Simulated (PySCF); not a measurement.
Gas-phase reaction: 2 (H2SiO)3 + 3 SiCl3OH ⇌ Si3O3 + 3 H3SiSiCl3 + 3 H2O2

Energies from PySCF (xtb for GFN2), thermal terms from the rigid-rotor harmonic-oscillator model, ideal gas at 1 bar. S°(298 K) at PBE0/def2-TZVP differs from the NASA 1993 table for H2O2 (-8 J/mol/K); whether the harmonic model or the table's entry is off was not settled. † marks an energy on the PBE0/def2-TZVP geometry and frequencies; other levels use their own. CCSD(T) freezes the core. All species are closed-shell singlets. B3LYP is the form with VWN-RPA correlation. No R ln 2 is added for the mirror-image form of H2O2. (H2SiO)3, SiCl3OH, Si3O3, H3SiSiCl3: computed as isolated molecules; such fragments, hydroxides, amides, oligomers or adducts are transient or little studied in the gas. CCSD(T) isn't extrapolated to the basis-set limit. The harmonic model lacks anharmonicity and excited electronic states, which grow with temperature; levels with a mode under 35 cm⁻¹ are left out. Internal rotation in SiCl3OH, H3SiSiCl3, H2O2 is treated as a harmonic vibration of one conformer, which makes the entropy rough. Soft modes under 120 cm⁻¹ make the harmonic entropy rough for (H2SiO)3, Si3O3. Warning, point group unlike the PBE0 one: H2O2 (GFN2-xTB).

ΔH° and ΔS° at 298 K: B3LYP/def2-TZVP† 2275 kJ, 381 J/K; CCSD(T)/def2-SVP† 2190 kJ, 381 J/K; GFN2-xTB 2452 kJ, 418 J/K; HF/def2-TZVP† 2560 kJ, 381 J/K.

Task: With the heat capacities included, give log10 K (1 bar) at 500, 800, 1000, 1800, 2500 K from B3LYP/def2-TZVP†, CCSD(T)/def2-SVP†, GFN2-xTB, HF/def2-TZVP†.

Result: 
| T (K) | B3LYP/def2-TZVP† | CCSD(T)/def2-SVP† | GFN2-xTB | HF/def2-TZVP† |
|---|---|---|---|---|
| 500 | -217.7 | -208.8 | -234.4 | -247.4 |
| 800 | -128.5 | -123.0 | -138.4 | -147.1 |
| 1000 | -98.9 | -94.5 | -106.5 | -113.8 |
| 1800 | -46.6 | -44.1 | -50.2 | -54.8 |
| 2500 | -28.5 | -26.7 | -30.8 | -34.5 |
